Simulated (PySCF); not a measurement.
## Exercise with solution: oscillator strength and radiative lifetime

Sn(H)(Me)(NH2)2 (CH₈N₂Sn), SMILES [NH2][SnH]([CH3])[NH2].

Geometry: B3LYP-D3(BJ)/def2-SVP. The structure was generated by enumeration; whether it is a known compound was not checked. The def2 effective core potentials stand for the cores of Sn; spin–orbit coupling is left out. Other conformers were not sampled.

TDA-B3LYP/def2-SVPD (PySCF 2.14.0) puts the first singlet state with f over 0.02 at 5.31 eV (vertical), with the transition dipole (0.327, 0.827, -0.416) in atomic units.

Q: Find the oscillator strength, the wavelength and the radiative lifetime that this transition would have in vacuum if emission retraced absorption.

A: 
|μ|² = 0.9639 au, so |μ| = 2.50 D. ΔE = 5.31/27.211 = 0.1951 hartree. f = (2/3) ΔE |μ|² = 0.125 (the program prints 0.125).
λ = 1239.84/5.31 = 233 nm; ν = 42828 cm⁻¹.
Einstein's coefficient A = 0.6670 ν² f s⁻¹ (ν in cm⁻¹) = 1.5e8 s⁻¹, so τ = 1/A = 6.5 ns. This state is S1. The figure is the radiative limit of this one transition; relaxation, internal conversion, crossing to triplets and a medium change what is measured.
